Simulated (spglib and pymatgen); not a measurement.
Li16Ta2N8O: trigonal, a = 6.0000 Å, b = 6.0000 Å, c = 25.5659 Å, α = 90.00°, β = 90.00°, γ = 120.00°.

Problem. Give the spacings of the planes (-2 3 0) and (1 2 -2) and the angle between them.

Solution. d(-2 3 0) = 1.964 Å, d(1 2 -2) = 1.941 Å, angle between normals 60.4°; both lie in the zone [-6 -4 -7].

Problem. Compute d for (230) and (3 -1 2) and their interplanar angle.

Solution. d(230) = 1.192 Å, d(3 -1 2) = 1.941 Å, angle between normals 56.1°; both lie in the zone [6 -4 -11].

Problem. Compute d for (123) and (301) and their interplanar angle.

Solution. d(123) = 1.914 Å, d(301) = 1.728 Å, angle between normals 41.4°; both lie in the zone [1 4 -3].

Coordinates from mp-14871 of the Materials Project (computed, not measured). (spglib and pymatgen; tolerance 0.01 Å.)
